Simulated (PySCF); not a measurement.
Gas-phase reaction: 2 SiH₂Cl + C₂H₆ → CH₃SiHCl₂ + SiH₂ + CH₄

Computed with PySCF and rigid-rotor harmonic-oscillator thermochemistry at 1 bar. † marks an energy on the PBE0/def2-TZVP geometry and frequencies; other levels use their own. CCSD(T) freezes the core. 6-31G* has spherical d functions here. Open shells (unrestricted): SiH₂Cl (multiplicity 2); the rest are closed-shell singlets. B3LYP is the form with VWN-RPA correlation. SiH₂Cl: computed as isolated molecules; such fragments, hydroxides, amides, oligomers or adducts are transient or little studied in the gas. CCSD(T) isn't extrapolated to the basis-set limit; its ΔH°(298 K) is -152.4 kJ in def2-SVP and -166.4 kJ in def2-TZVPP. The harmonic model lacks anharmonicity and excited electronic states, which grow with temperature; levels with a mode under 35 cm⁻¹ are left out. Internal rotation in C₂H₆, CH₃SiHCl₂ is treated as a harmonic vibration of one conformer, which makes the entropy rough.

ΔH° and ΔS° at 298 K: B3LYP/6-31G* -140 kJ, -29 J/K; B3LYP/def2-TZVP† -144 kJ, -29 J/K; BLYP/def2-TZVP† -142 kJ, -29 J/K; CCSD(T)/def2-TZVPP† -166 kJ, -29 J/K.

Problem. With the heat capacities included, give log10 K (1 bar) at 600, 1000, 1400, 2000, 2500 K from B3LYP/6-31G*, B3LYP/def2-TZVP†, BLYP/def2-TZVP†, CCSD(T)/def2-TZVPP†.

Solution. 
```
T (K)  B3LYP/6-31G*  B3LYP/def2-TZVP†  BLYP/def2-TZVP†  CCSD(T)/def2-TZVPP†
-----  ------------  ----------------  ---------------  -------------------
600            10.7              11.1             10.9                 13.1
1000            6.0               6.2              6.1                  7.4
1400            4.0               4.2              4.1                  5.0
2000            2.4               2.6              2.5                  3.2
2500            1.7               1.9              1.8                  2.3
```
